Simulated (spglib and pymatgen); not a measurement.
## Yb2AlGe3 in Pnma

```cif
data_Al4Ge12Yb8
_chemical_formula_sum 'Yb8 Al4 Ge12'
_space_group_name_H-M_alt 'Pnma'
_space_group_IT_number 62
_space_group_name_Hall '-P 2ac 2n'
_cell_length_a 6.92820
_cell_length_b 4.19649
_cell_length_c 18.32597
_cell_angle_alpha 90.000
_cell_angle_beta 90.000
_cell_angle_gamma 90.000
loop_
_atom_site_label
_atom_site_type_symbol
_atom_site_symmetry_multiplicity
_atom_site_Wyckoff_symbol
_atom_site_fract_x
_atom_site_fract_y
_atom_site_fract_z
_atom_site_occupancy
Yb1 Yb 4 c 0.16553 0.25000 0.92011 1
Yb2 Yb 4 c 0.18664 0.25000 0.70114 1
Al1 Al 4 c 0.46337 0.25000 0.06128 1
Ge1 Ge 4 c 0.24226 0.25000 0.53634 1
Ge2 Ge 4 c 0.49645 0.25000 0.31579 1
Ge3 Ge 4 c 0.13221 0.25000 0.31159 1
```

### Question
Decompose the zone-centre vibrations into irreducible representations and say which are IR or Raman active.

### Answer
Point group mmm, 24 atoms in the primitive cell, 72 modes. Γ = 12Ag + 6B1g + 12B2g + 6B3g + 6Au + 12B1u + 6B2u + 12B3u. Acoustic: B1u + B2u + B3u. IR active: 11B1u + 5B2u + 11B3u. Raman active: 12Ag + 6B1g + 12B2g + 6B3g. Silent: 6Au. (Labels as in phonopy's character tables, standard setting.)

Coordinates from mp-864676 of the Materials Project (computed, not measured). (spglib and pymatgen; tolerance 0.01 Å.)
